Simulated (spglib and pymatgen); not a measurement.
```cif
data_EuO8Re2
_chemical_formula_sum 'Eu1 Re2 O8'
_space_group_name_H-M_alt 'P-3'
_space_group_IT_number 147
_space_group_name_Hall '-P 3'
_cell_length_a 6.37236
_cell_length_b 6.37236
_cell_length_c 6.52461
_cell_angle_alpha 90.000
_cell_angle_beta 90.000
_cell_angle_gamma 120.000
loop_
_atom_site_label
_atom_site_type_symbol
_atom_site_symmetry_multiplicity
_atom_site_Wyckoff_symbol
_atom_site_fract_x
_atom_site_fract_y
_atom_site_fract_z
_atom_site_occupancy
Eu1 Eu 1 b 0.00000 0.00000 0.50000 1
Re1 Re 2 d 0.66667 0.33333 0.19768 1
O1 O 6 g 0.36845 0.22311 0.28699 1
O2 O 2 d 0.33333 0.66667 0.06811 1
```

**Question.** Compute the powder pattern for Ag Kα radiation (λ = 0.560885 Å).

**Answer.** Simulated powder pattern, Ag Kα, λ = 0.560885 Å (kinematic, ideal powder, no thermal factors, no anomalous dispersion; the 30 strongest lines at most, above 1 %, up to 2θ = 30°):

| 2θ (°) | d (Å) | I/Imax (%) | hkl |
|---|---|---|---|
| 7.63 | 4.214 | 100 | (0 1 -1 1)+(1 0 -1 1) |
| 9.86 | 3.262 | 2.6 | (0002) |
| 10.10 | 3.186 | 45 | (1 1 -2 0) |
| 11.46 | 2.808 | 25 | (1 0 -1 2)+(0 1 -1 2) |
| 12.67 | 2.541 | 18 | (2 0 -2 1) |
| 14.82 | 2.175 | 3.2 | (0003) |
| 15.30 | 2.107 | 17 | (0 2 -2 2)+(2 0 -2 2) |
| 15.93 | 2.023 | 5.3 | (0 1 -1 3)+(1 0 -1 3) |
| 16.23 | 1.987 | 29 | (1 2 -3 1)+(3 -2 -1 1) |
| 17.54 | 1.840 | 11 | (3 0 -3 0) |
| 17.96 | 1.796 | 17 | (1 1 -2 3)+(2 -1 -1 3) |
| 18.37 | 1.757 | 14 | (2 1 -3 2)+(3 -1 -2 2) |
| 20.28 | 1.593 | 9.6 | (2 2 -4 0) |
| 20.66 | 1.564 | 5.6 | (0 1 -1 4)+(1 0 -1 4) |
| 21.47 | 1.505 | 3.9 | (1 2 -3 3)+(3 -2 -1 3) |
| 21.70 | 1.490 | 13 | (3 1 -4 1)+(4 -1 -3 1) |
| 22.27 | 1.452 | 2.1 | (1 1 -2 4)+(2 -1 -1 4) |
| 23.04 | 1.404 | 14 | (0 3 -3 3)+(2 0 -2 4) |
| 23.35 | 1.386 | 8.0 | (4 -3 -1 2)+(1 3 -4 2) |
| 23.98 | 1.350 | 3.9 | (0 4 -4 1)+(4 0 -4 1) |
| 25.21 | 1.285 | 12 | (1 2 -3 4)+(3 -2 -1 4) |
| 25.50 | 1.271 | 3.7 | (4 0 -4 2)+(0 4 -4 2) |
| 25.52 | 1.270 | 3.0 | (1 0 -1 5)+(0 1 -1 5) |
| 25.89 | 1.252 | 2.4 | (4 -3 -1 3)+(3 1 -4 3) |
| 26.08 | 1.243 | 7.5 | (5 -3 -2 1)+(2 3 -5 1) |
| 26.93 | 1.204 | 6.6 | (4 1 -5 0)+(1 4 -5 0) |
| 27.49 | 1.180 | 5.4 | (5 -2 -3 2)+(3 2 -5 2) |
| 29.10 | 1.116 | 4.0 | (4 -1 -3 4)+(3 1 -4 4) |
| 29.37 | 1.106 | 4.3 | (3 -1 -2 5)+(2 1 -3 5) |
| 29.87 | 1.088 | 2.2 | (5 0 -5 1)+(0 5 -5 1) |

The structure is the DFT-relaxed one (GGA, GGA+U or r2SCAN) of Materials Project entry mp-754760. Worked out with spglib and pymatgen to 0.01 Å.
